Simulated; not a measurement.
## Bethe-Salpeter calculation for AgCSO3F3 (R-3)

How strongly are electron and hole bound in AgCSO3F3 (R-3), and what does that do to ε₂?

Method: G0W0 and the Bethe-Salpeter equation on PBE, plane waves, PAW.

In doubt: one-shot GW on d or f shells is unsure, so the values of those runs are not to be relied on.

## (1) Starting point

It takes space group R-3 (No. 148, trigonal). The conventional cell has a = 5.312 Å, b = 5.312 Å, c = 32.660 Å, α = 90.00°, β = 90.00°, γ = 120.00°. Nearest to Ag lie 6 O at 2.50 to 2.53 Å. C has 3 F at 1.34 Å and 1 S at 1.87 Å nearest. Nearest to S lie 3 O at 1.48 Å and 1 C at 1.87 Å. Nearest to O lie 1 S at 1.48 Å and 2 Ag at 2.50 to 2.53 Å. F has 1 C at 1.34 Å nearest. Farther neighbours and most contacts between anions are not listed.

Geometry: measured cell, ions relaxed with PBE. The runs that relaxed it are not among those shown.

## (2) G0W0 for the gap opening

Now the one-shot GW correction: screening in the RPA, then the self-energy of the levels asked for. This step takes PAW set soft_1 files.

This step: G0W0 on PBE, plane waves, PAW; PAW set soft_1.

input.yaml reads:

```yaml
crystal:
  lattice:
    - [2.656, 1.533442315, 10.8866666667]
    - [-2.656, 1.533442315, 10.8866666667]
    - [0.0, -3.0668846299, 10.8866666667]
  atoms:
    - { symbol: Ag, position: [0.664832546, 0.664832546, 0.664832546] }
    - { symbol: Ag, position: [0.335167454, 0.335167454, 0.335167454] }
    - { symbol: C, position: [0.116461507, 0.116461507, 0.116461507] }
    - { symbol: C, position: [0.883538493, 0.883538493, 0.883538493] }
    - { symbol: S, position: [0.0590977777, 0.0590977777, 0.0590977777] }
    - { symbol: S, position: [0.9409022223, 0.9409022223, 0.9409022223] }
    - { symbol: O, position: [0.7831085878, 0.0394715722, 0.3215094394] }
    - { symbol: O, position: [0.3215094394, 0.7831085878, 0.0394715722] }
    - { symbol: O, position: [0.0394715722, 0.3215094394, 0.7831085878] }
    - { symbol: O, position: [0.2168914122, 0.9605284278, 0.6784905606] }
    - { symbol: O, position: [0.6784905606, 0.2168914122, 0.9605284278] }
    - { symbol: O, position: [0.9605284278, 0.6784905606, 0.2168914122] }
    - { symbol: F, position: [0.348794923, 0.1646414406, 0.8767344618] }
    - { symbol: F, position: [0.8767344618, 0.348794923, 0.1646414406] }
    - { symbol: F, position: [0.1646414406, 0.8767344618, 0.348794923] }
    - { symbol: F, position: [0.651205077, 0.8353585594, 0.1232655382] }
    - { symbol: F, position: [0.1232655382, 0.651205077, 0.8353585594] }
    - { symbol: F, position: [0.8353585594, 0.1232655382, 0.651205077] }
kpoints:
  mp_grid: { grid: [4, 4, 4] }
hamiltonian:
  xc: pbe
  pseudopotentials: { kind: paw, paw: { folder: soft_1 } }
scf:
  occupations: { method: fixed }
gw:
  n_empty_bands: 1000
  ecut_chi: 140.0
  qp_bands: [v4, c4]
  qp_kpoints: band_edges
  screening: { model: contour_deformation }
```

Command:

```
dft run input.yaml --threads 2 --pin off --max-ram 92160MiB --backend cuda --events-out ev --progress --plain --runs-dir out --devices 1 --max-vram 13GiB
```

Numbers of over 12 decimals in the logs are rounded to 6 here.

The program printed:

```text
GPUs: using 1 of 1 available (devices: 1).
Engine: dft, x86_64-unknown-linux-gnu
Pseudopotentials: kind: paw
Pseudopotential: Ag, paw, valence charge 19, recommended cutoff 420 eV (normal), soft_1/Ag.paw
Pseudopotential: C, paw, valence charge 4, recommended cutoff 420 eV (normal), soft_1/C.paw
Pseudopotential: S, paw, valence charge 6, recommended cutoff 420 eV (normal), soft_1/S.paw
Pseudopotential: O, paw, valence charge 6, recommended cutoff 420 eV (normal), soft_1/O.paw
Pseudopotential: F, paw, valence charge 7, recommended cutoff 420 eV (normal), soft_1/F.paw
Functional definition: PBE
  parameter kappa = 0.804
  parameter beta = 0.066725
  exchange = pbe_x(kappa = kappa, mu = beta*pi^2/3)
  correlation = pbe_c(beta = beta)
device memory: the entry about to start is reckoned to put 4.1 GiB on a device that reports 38.1 GiB free (of which the cap on the GPU budget leaves the run 13.0 GiB)
GPU FFT provider: cuFFT
GPU libraries: cuBLAS 13.8.2, cuFFT 12.4.0, cuSOLVER 12.3.4
Crystal: 18 atoms, lattice volume = 266.037 Å³
Basis set: ecut = 420 eV, 5167 PW (Γ)
Bands: 86, of which v1, the nominal top of the filled ones, is band 68 counted from 1 (67 counted from 0)
Symmetry: 6 space group operations
Space group: R-3 (ITA 148), of the structure as read, at distance tolerance 6.4e-5 Å
k-points: 14 of 64
Non-local potential: Ag, projectors of the file, l = 0: 3, l = 1: 2, l = 2: 2, l = 3: 1
Non-local potential: C, projectors of the file, l = 0: 2, l = 1: 2, l = 2: 1
Non-local potential: S, projectors of the file, l = 0: 2, l = 1: 2, l = 2: 1
Non-local potential: O, projectors of the file, l = 0: 2, l = 1: 2, l = 2: 1
[...]
k-point 13: bands = [... 64 lower, 2.1711, 2.1711, 2.2301, 2.2301, 5.5870, 8.5071, 8.9569, 9.0181, ... 14 higher]
--- G₀W₀: contour deformation, 6 samples at zero and on the imaginary axis and 3 off it, 64 q-points, 1000 empty bands' worth ---
  eigenvalues of the whole cell's RPA ε∞ on this k-mesh (on a slab, of 1 + 4πα/V) = 2.2781, 2.4506, 2.4506; static W/v taken at q = 0 is 0.400753
  bands read: the sum over 1068 bands ends inside a degenerate multiplet in 1 slot, whose members it reads at an even weight; the widest, k=8: bands 1068 to 1069 (counted from 1) at 1/2 each
  gw.qp_kpoints: band_edges: 14 of 14 stored k-points solved, in 1 pass; an edge of the gap read off the rows below is read off those points alone
    ik  band        ε_KS         Σx   Σc(E_QP)       V_xc       Z   E_QP_lin       E_QP  E_QP is
     0    65      2.1701   -34.4300     4.7576   -28.1460  0.7709     0.5984     0.6438  root
     0    66      2.1701   -34.4300     4.7576   -28.1460  0.7709     0.5984     0.6438  root
     0    67      2.2299   -34.8702     4.9704   -28.3371  0.7683     0.6138     0.6672  root
     0    68      2.2299   -34.8702     4.9704   -28.3371  0.7683     0.6138     0.6672  root
     0    69      5.5645   -10.6982    -3.6945   -15.4227  0.8268     6.6025     6.5946  root
     0    70      8.5254    -6.9753    -3.4632   -11.6693  0.8525     9.7702     9.7563  root
     0    71      8.6049    -8.7140    -4.0196   -14.0106  0.8266     9.9034     9.8820  root
     0    72      9.1728    -9.9638    -4.3414   -15.8413  0.8153    10.7416    10.7088  root
[...]
13    69      5.5870   -10.7985    -3.6564   -15.4809  0.8265     6.6208     6.6129  root
    13    70      8.5071    -6.9202    -3.6152   -11.6513  0.8471     9.6380     9.6230  root
    13    71      8.9569    -9.9822    -4.1324   -15.6997  0.8221    10.5595    10.5420  root
    13    72      9.0181    -9.3478    -3.8863   -14.7276  0.8251    10.5370    10.5115  root
[key lines of the parts left out:]
SCF converged after 10 iterations
Free energy (F): -25732.355148 eV
Fermi energy:    2.772704 eV
```

Wall time 6.1 min (1 × NVIDIA H100 80GB HBM3 (shared by 6 runs) with 2 threads of AMD EPYC 7R13 (Zen 3), shared host); peak memory 5.5 GiB; 11 min of CPU time.

Reading the cycles: dr2 is the Hartree energy of the density residual (eV), the measure of convergence; HF is the Harris–Foulkes estimate of the energy, which meets the free energy F at convergence.

This step gave:

```yaml
bands_summed: 1068
rpa_eps_infinity_on_this_mesh_eigenvalues: 2.278, 2.451, 2.451
plane_waves_in_the_screening_matrix: 987
q_points_in_the_mesh: 64
g0w0_gap_on_the_mesh: 5.248 eV
k_of_the_valence_top: 0, 0.25, -0.5
k_of_the_conduction_bottom: 0, 0, 0
starting_gap_on_the_mesh: 2.792 eV
z_at_the_valence_top: 0.7759
z_at_the_conduction_bottom: 0.8268
least_direct_g0w0_gap_on_the_computed_points: 5.927 eV
```

The gap on the mesh goes from 2.79 eV to 5.25 eV, a correction of +2.46 eV. Between the two edge states, bare exchange in place of the xc potential would open the gap by 10.73 eV, and correlation takes back 8.28 eV.

The least gap on the mesh changes by +2.456 eV and the levels at the start's least direct gap part by 2.593 eV; the latter is taken as a rigid shift (scissors) of the empty bands in the next step.

## (3) Excitons and spectrum

Light makes an electron and a hole together. The Bethe-Salpeter equation adds their screened attraction and their exchange, in a window of bands around the gap. The screening is rebuilt for this mesh, statically, with 432 empty bands and 150 eV, which need not match the G0W0 run that gave the shift.

This step: Bethe-Salpeter equation with static RPA screening on PBE, plane waves, PAW; PAW set soft_1.

input.yaml, as its differences from that of step 2:

```diff
@@ -32,6 +32,14 @@
 gw:
-  n_empty_bands: 1000
-  ecut_chi: 140.0
-  qp_bands: [v4, c4]
-  qp_kpoints: band_edges
-  screening: { model: contour_deformation }
+  n_empty_bands: 432
+  ecut_chi: 150
+  qp_bands: [v1, c1]
+  qp_kpoints: []
+  bse:
+    transition_bands: [v14, c10]
+    qp_source: scissors
+    spin: both
+    broadening: 0.15
+    e_max: 12
+    de: 0.1
+    n_excitons: 12
+    scissors: 2.593
```

The program printed:

```text
GPUs: using 1 of 1 available (devices: 1).
[...]
GPU FFT provider: cuFFT
GPU libraries: cuBLAS 13.8.2, cuFFT 12.4.0, cuSOLVER 12.3.4
Crystal: 18 atoms, lattice volume = 266.037 Å³
Basis set: ecut = 420 eV, 5167 PW (Γ)
Bands: 86, of which v1, the nominal top of the filled ones, is band 68 counted from 1 (67 counted from 0)
Symmetry: 6 space group operations
[...]
k-points: 14 of 64
[...]
GPU buffer pool allocated for 512000 grid points (all kernels)
[...]
SCF iter   1: F=—  HF=-25749.829302 eV  |F-HF|=—  |Δ(HF+E_count)|=         —  Δρ=1.40e-1  dr2=6.44e1  ethr=3.10e-3  ⟨swp⟩=4.9  Hψ=4717  notcnv=0  defer=224
[...]
SCF iter  10: F=-25732.355148 eV  HF=-25732.355148 eV  |F-HF|=1.03e-8  |Δ(HF+E_count)|=   4.30e-7  Δρ=3.55e-6  dr2=3.04e-8  ethr=7.35e-11  ⟨swp⟩=15.0  Hψ=6264  notcnv=0
SCF 1 converged in 10 iterations: F = -25732.355148 eV  dr2 = 3.04e-8
[...]
NSCF: frozen V_eff on 14 k-points
[...]
G₀W₀ screening: q 1/14
[... further progress lines ...]
BSE kernel: spin channel 1/2
BSE solve: spin channel 1/2
BSE kernel: spin channel 2/2
BSE solve: spin channel 2/2
[...]
SCF converged after 10 iterations
Free energy (F): -25732.355148 eV
[...]
Internal energy: -25732.355148 eV  (E = F + TS)
E sigma→0 (E₀):  -25732.355148 eV
Fermi energy:    2.772704 eV
[...]
--- Band table (eV; the first three rows and the last of 14) ---
  k-point 0: bands = [... 64 lower, 2.1701, 2.1701, 2.2299, 2.2299, 5.5645, 8.5254, 8.6049, 9.1728, ... 14 higher]
  k-point 1: bands = [... 64 lower, 2.2123, 2.2856, 2.3302, 2.4170, 6.0665, 8.1323, 8.9147, 9.1860, ... 14 higher]
  k-point 2: bands = [... 64 lower, 2.2692, 2.3047, 2.4034, 2.7492, 6.9586, 7.0778, 9.2625, 9.2884, ... 14 higher]
  k-point 13: bands = [... 64 lower, 2.1711, 2.1711, 2.2301, 2.2301, 5.5870, 8.5071, 8.9569, 9.0181, ... 14 higher]
--- G₀W₀: static screening alone, 64 q-points, 432 empty bands' worth ---
[...]
no quasiparticle row is asked (gw.qp_kpoints: []): no self-energy is formed
--- BSE, the full Hamiltonian: transition bands 55..78 (1-based), QP source scissors Δ = 2.5930 eV, η = 0.1500 eV ---
  direct gap over the transition bands E_g = 5.9276 eV
  independent-particle ε₂ (isotropic): the first peak in photon energy that reaches 0.5 of the largest value on the photon grid stands at 9.6000 eV
  singlet: D = 8960 transitions (at most N_k N_v N_c = 64·14·10), matrices of 357.32 MB by symmetry, their asymmetry as assembled 1.64e-17
    solver: dense (8960 poles)
    ε₂ (isotropic): the first peak in photon energy that reaches 0.5 of the largest value on the photon grid stands at 6.3000 eV
    lowest excitons Ω (binding E_g − Ω): Ω1 = 4.0739 eV (1.8537 eV) Ω2 = 4.0739 eV (1.8537 eV) Ω3 = 4.1895 eV (1.7381 eV)
  triplet (exchange-off; dark — its exciton energies are the physical product): D = 8960 transitions (at most N_k N_v N_c = 64·14·10), matrices of 357.32 MB by symmetry, their asymmetry as assembled 1.64e-17
    solver: dense (8960 poles)
[...]
```

Elapsed: 3 min, on 1 × NVIDIA H100 80GB HBM3 (shared by 6 runs) with 2 threads; peak memory 5.3 GiB; 5.5 min of CPU time.

bse_excitons.tsv:

```text
# bse excitons: channel = singlet, n_excitons = 12 (ranked ascending in energy_ev)
# transition_bands = [55, 78] (1-based inclusive; [v14, c10]), kernel dimension D = 8960 (at most N_k N_v N_c = 64 x 14 x 10), memory of the matrices that symmetry leaves = 357318784 bytes
# qp_source = scissors, shift_ev = 2.593000
# broadening_ev = 0.150000
# hamiltonian = full (excitation and de-excitation coupled)
# exchange_cutoff = 756.000 eV
# solver = dense
# direct_gap_ev = 5.927606
# matrix_asymmetry = 1.637302e-17
# rank	energy_ev	weight_ang2	binding_ev
1	4.073866	0.000000e0	1.853739
2	4.073866	0.000000e0	1.853739
3	4.189527	6.215570e-2	1.738078
4	4.189527	6.215570e-2	1.738078
5	4.391733	3.748897e-3	1.535873
6	4.533038	3.101494e-2	1.394568
7	4.533038	3.101494e-2	1.394568
8	4.787003	0.000000e0	1.140603
9	4.787003	0.000000e0	1.140603
10	4.807484	0.000000e0	1.120122
11	4.884383	0.000000e0	1.043222
12	5.083167	0.000000e0	0.844438
```

bse_excitons_triplet.tsv:

```text
# bse excitons: channel = triplet (dark — its exciton energies are the physical product), n_excitons = 12 (ranked ascending in energy_ev)
# transition_bands = [55, 78] (1-based inclusive; [v14, c10]), kernel dimension D = 8960 (at most N_k N_v N_c = 64 x 14 x 10), memory of the matrices that symmetry leaves = 357318784 bytes
# qp_source = scissors, shift_ev = 2.593000
# broadening_ev = 0.150000
# hamiltonian = full (excitation and de-excitation coupled)
# exchange_cutoff = none
# solver = dense
# direct_gap_ev = 5.927606
# matrix_asymmetry = 1.637754e-17
# rank	energy_ev	weight_ang2	binding_ev
1	3.770206	0.000000e0	2.157399
2	3.770206	0.000000e0	2.157399
3	3.788459	1.399765e-2	2.139147
4	3.788459	1.399765e-2	2.139147
5	4.007914	6.778107e-3	1.919691
6	4.216818	2.642529e-2	1.710787
7	4.216818	2.642529e-2	1.710787
8	4.393727	0.000000e0	1.533878
9	4.458553	0.000000e0	1.469052
10	4.458553	0.000000e0	1.469052
11	4.778861	0.000000e0	1.148744
12	5.014605	7.217184e0	0.913001
```

Numbers from this step:

- RPA ε∞ on this mesh (eigenvalues): 2.273, 2.446, 2.446
- lowest singlet exciton: 4.074 eV
- binding of the lowest state below the direct gap: 1.854 eV
- direct gap of the transition levels: 5.928 eV
- transitions in the window: 8960
- lowest triplet exciton: 3.770 eV
- triplet binding: 2.157 eV

The lowest singlet stands at 4.074 eV, 1.854 eV under the least direct gap on its mesh.

The ε₂ has structure finer than the step of the table below, so its rows give means over 0.5 eV, whole bins alone (the curve runs from 0 to 12 eV). Peaks (eV: height): BSE xx=yy 6.90: 1.63, 7.60: 1.40, 8.20: 1.14; BSE zz 5.20: 0.865, 6.20: 1.13, 8.00: 2.19, 8.90: 1.78; no interaction, no local fields xx=yy 9.50: 2.04; no interaction, no local fields zz 7.90: 1.45, 9.10: 1.80, 9.90: 1.84, 11.70: 1.27.

Lorentzian half-width 0.15 eV; transition window only. Limits: finite bands, cutoff and mesh; d shell near the gap, gap tends to lie low; no spin-orbit coupling. ε₂ against photon energy; means over each step:

| photon energy (eV) | BSE xx=yy | BSE zz | no interaction, no local fields xx=yy | no interaction, no local fields zz |
| --- | --- | --- | --- | --- |
| 0.5 | 0.00121 | 0.00124 | 6.4e-4 | 9.0e-4 |
| 1.0 | 0.00250 | 0.00256 | 0.00131 | 0.00184 |
| 1.5 | 0.00398 | 0.00408 | 0.00203 | 0.00286 |
| 2.0 | 0.00579 | 0.00593 | 0.00283 | 0.00404 |
| 2.5 | 0.00819 | 0.00836 | 0.00376 | 0.00544 |
| 3.0 | 0.0117 | 0.0119 | 0.00489 | 0.00720 |
| 3.5 | 0.0179 | 0.0176 | 0.00631 | 0.00953 |
| 4.0 | 0.0394 | 0.0291 | 0.00817 | 0.0128 |
| 4.5 | 0.0687 | 0.0644 | 0.0108 | 0.0179 |
| 5.0 | 0.258 | 0.393 | 0.0149 | 0.0268 |
| 5.5 | 0.368 | 0.426 | 0.0231 | 0.0479 |
| 6.0 | 0.519 | 0.712 | 0.0575 | 0.169 |
| 6.5 | 0.989 | 0.563 | 0.144 | 0.455 |
| 7.0 | 1.38 | 0.612 | 0.226 | 0.853 |
| 7.5 | 1.23 | 0.538 | 0.387 | 0.826 |
| 8.0 | 1.04 | 1.57 | 0.483 | 1.05 |
| 8.5 | 0.738 | 1.53 | 0.934 | 0.632 |
| 9.0 | 0.536 | 1.64 | 1.34 | 1.36 |
| 9.5 | 0.590 | 1.08 | 1.89 | 1.63 |
| 10.0 | 0.538 | 0.620 | 1.58 | 1.61 |
| 10.5 | 0.632 | 0.519 | 1.10 | 1.11 |
| 11.0 | 0.578 | 0.408 | 0.948 | 0.821 |
| 11.5 | 0.525 | 0.208 | 0.875 | 0.926 |

## (4) Results

```json
{
  "direct gap of the transition levels": "5.928 eV",
  "lowest singlet exciton": "4.074 eV",
  "binding of the lowest state below the direct gap": "1.854 eV",
  "lowest triplet exciton": "3.770 eV",
  "BSE settings": "4×4×4 mesh, bands v14 to c10, scissors 2.593 eV, screening to 150 eV, broadening 0.15 eV",
  "known limits": "not at the basis limit; d shell near the gap, gap tends to lie low; no spin-orbit coupling"
}
```

The lowest singlet lies at 4.074 eV, 1.854 eV below the direct gap of 5.928 eV; all 12 listed states are dark or nearly so. The lowest triplet lies 304 meV below the lowest singlet, which need not be its partner. Averaged over the axes and within the window, the tallest peak of ε₂ lies at 9.6 eV without the electron-hole interaction and at 8.0 eV with it (not always the same feature), and its height goes from 1.9 to 1.4; the share of the area under ε₂ that lies below the direct gap goes from 1 % (broadening alone) to 10 %. One cell of this mesh carries a screened Coulomb term of about 0.67 eV (Madelung constant of a cube times e² over ε∞ and the supercell's size, a rough estimate for this lattice), and the binding is 2.8 times that, so the term does not set it; only a second mesh can show it settled. A rigid shift treats all transitions alike. In the G0W0 table the openings from the upper filled bands to the empty bands at the same k run from +2.52 to +3.25 eV (median +2.80), where the shift is +2.59 eV, so peaks stand off by such differences. Screening is static and electronic alone, with no phonons, and the spectrum holds only transitions inside the band window. A d shell, filled or nearly so, lies near the gap. One-shot GW converges very slowly in bands there, not always from below, and on a semilocal start the gap tends to come out low; starts rich in exact exchange can overshoot instead. The many-body steps are scalar-relativistic: spin-orbit coupling is not in them.

[Paths, hosts, dates, memory and timing lines, banners, echoed tables and standing remarks are left out of the program output.]

[Logs are printed without paths, hosts, clocks, repeated set-up lines and the standing remarks that a program may print on its own settings, such as how far it seeks lower states.]

[Runs of the session that timed out or met a known fault of the program may be left out.]

[Cells called generated may have been cut or substituted from an entry of the Crystallography Open Database or the Materials Project.]

[Hosts, paths, dates, database ids (printed as entryN), source tags and the programs' standing remarks are cut or masked in the printed files.]
